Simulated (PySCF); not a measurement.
Gas-phase reaction: 4 CHF + 2 H → CF₄ + C₃H₆ (propylene)

Method: PySCF energies (xtb for GFN2) plus ideal-gas RRHO corrections (1 bar). † marks an energy on the PBE0/def2-TZVP geometry and frequencies; other levels use their own. MP2 and CCSD(T) freeze the core. 6-31G* has spherical d functions here. Open shells (unrestricted): H (multiplicity 2); the rest are closed-shell singlets. GFN2 has no spin-polarisation term. B3LYP is the form with VWN-RPA correlation. CHF: computed as isolated molecules; such fragments, hydroxides, amides, oligomers or adducts are transient or little studied in the gas. MP2 isn't extrapolated to the basis-set limit. CCSD(T) isn't extrapolated to the basis-set limit.

```json
[
 {"level": "B3LYP/6-31G*", "ΔH°(298 K), kJ": "…"},
 {"level": "B3LYP/def2-TZVP†", "ΔH°(298 K), kJ": "-1910"},
 {"level": "BLYP/def2-TZVP†", "ΔH°(298 K), kJ": "-1846"},
 {"level": "CCSD(T)/def2-TZVPP†", "ΔH°(298 K), kJ": "-1916"},
 {"level": "GFN2-xTB", "ΔH°(298 K), kJ": "…"},
 {"level": "HF/def2-TZVP†", "ΔH°(298 K), kJ": "…"},
 {"level": "MP2/def2-SVP†", "ΔH°(298 K), kJ": "-2020"},
 {"level": "PBE/def2-SVP", "ΔH°(298 K), kJ": "…"},
 {"level": "ωB97X-V/def2-TZVP†", "ΔH°(298 K), kJ": "-1938"}
]
```

**Question.** Fill in the missing entries.

**Answer.** 
- B3LYP/6-31G*, ΔH°(298 K), kJ: -1968
- GFN2-xTB, ΔH°(298 K), kJ: -2090
- HF/def2-TZVP†, ΔH°(298 K), kJ: -1701
- PBE/def2-SVP, ΔH°(298 K), kJ: -2017
